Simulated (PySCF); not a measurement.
Bonds broken one at a time in the series silaethenyl-X. All species are isolated molecules in the gas phase. One relaxed conformer stands for each flexible species; it need not be the lowest. Strings in code marks are SMILES.

All values below come from PySCF with ωB97X-D3(BJ)/def2-TZVP // PBE0-D3(BJ)/def2-TZVP. 

| species | dipole moment (D) |
|---|---|
| radical fragment (`C=[SiH]`) | 0.79 |
| radical fragment (`[CH2]C`) | [?] |
| radical fragment (`[CH2][SiH]=C` (H–C–Si–C torsion 180°)) | – |
| radical fragment (`[OH]`) | [?] |
| radical fragment (`[O][SiH]=C`) | 4.52 |
| whole molecule (`[SiH3][SiH]=C`) | 0.89 |
| radical fragment (`[SiH3]`) | 0.02 |
| whole molecule (`C=C[SiH]=C` (C–C–Si–C torsion 15°)) | – |
| radical fragment (`C=[CH]`) | 0.73 |
| whole molecule (`C([SiH]=C)#C`) | 1.49 |
| whole molecule (`B[SiH]=C` (H–B–Si–C torsion 180°)) | – |
| radical fragment (`[BH2]`) | 0.54 |

Fill in the missing entries.


- radical fragment (`[CH2]C`), dipole moment (D): 0.31
- radical fragment (`[OH]`), dipole moment (D): 1.77
